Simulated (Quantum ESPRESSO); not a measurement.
Quick settings and what they miss: CuPd (P1, 2 atoms in the cell)

Self-consistent single point.

```xyz
2
Lattice="2.9804 0.0000 0.0000 0.0000 2.9804 0.0000 0.0000 0.0000 2.9804" Properties=species:S:1:pos:R:3 pbc="T T T"
Cu     0.0190    -0.0853     0.0170
Pd     1.4712     1.5755     1.4732
```

Method of the run: LDA (PZ), PSlibrary PAW (LDA) pseudopotentials (plane waves; Quantum ESPRESSO).

Base settings: ecutwfc = 55 Ry; ecutrho = 660 Ry; occupations = smearing; smearing = marzari-vanderbilt; degauss = 0.0147 Ry; potentials = {Cu: Cu.pz-dn-kjpaw_psl.1.0.0.UPF, Pd: Pd.pz-n-kjpaw_psl.1.0.0.UPF}; K_POINTS = automatic 11 11 11 0 0 0; conv_thr = 1e-10 Ry; mixing_beta = 0.3.

Tight run (finer mesh or higher cutoff; not a proven limit): ecutwfc: 55 Ry → 77 Ry; ecutrho: 660 Ry → 924 Ry; conv_thr: 1e-10 Ry → 7.3e-11 Ry; K_POINTS: automatic 11 11 11 0 0 0 → automatic 15 15 15 0 0 0. It gave Fermi level (on the code's own zero) 12.87 eV; pressure -6.38 GPa; largest force (vector length) 1.125 eV/Å.

Quick runs, as changes from the base:
- A: the base itself
- B: ecutwfc: 55 Ry → 44 Ry; ecutrho: 660 Ry → 528 Ry; K_POINTS: automatic 11 11 11 0 0 0 → automatic 2 2 2 1 1 1
- C: ecutwfc: 55 Ry → 33 Ry; ecutrho: 660 Ry → 396 Ry; K_POINTS: automatic 11 11 11 0 0 0 → automatic 3 3 3 0 0 0
- D: K_POINTS: automatic 11 11 11 0 0 0 → automatic 4 4 4 1 1 1
- E: ecutwfc: 55 Ry → 44 Ry; ecutrho: 660 Ry → 528 Ry; smearing: marzari-vanderbilt → methfessel-paxton; K_POINTS: automatic 11 11 11 0 0 0 → automatic 6 6 6 0 0 0

Energies are extrapolated to zero smearing width, which holds to low order in the width alone (under cold and Methfessel-Paxton smearing the free energy itself is taken).

Dashes: time of B, C, D, under 30 s.

The count of work is k-points × plane waves × bands × iterations; it is no time. Core times come from one kind of shared machine and are given to one figure; runs under 30 s give none.

The starting cell comes from a database of computed structures (which also holds hypothetical and non-ambient phases and stackings), without a prior relaxation at this level. Its atoms were displaced at random from the sites of space group no. 221. Spin polarisation is off. In the base run, with a pressure of about -6 GPa the cell is away from its equilibrium volume at this level. In the base run, forces exceed 1 eV/Å.

```
run  energy less tight (meV/atom)  pressure less tight (GPa)  largest miss in a force vector (eV/Å)  count of work / tight  core time / tight (rough)
---  ----------------------------  -------------------------  -------------------------------------  ---------------------  -------------------------
A                             7.1                      -0.05                                  0.000                   0.24                        0.4
B                          -346.3                      -7.37                                  0.618                 0.0011                          –
C                           -35.9                      -4.15                                  0.124                 0.0024                          –
D                            17.6                       0.30                                  0.071                  0.011                          –
E                            25.6                      -0.95                                  0.011                  0.029                       0.04
```

Among the runs at the tight run's level, the energy misses run from 7.1 to 346.3 meV/atom.

Left out of this page: 1 run of the series unsound by tests on forces, stress, charge or solver warnings.
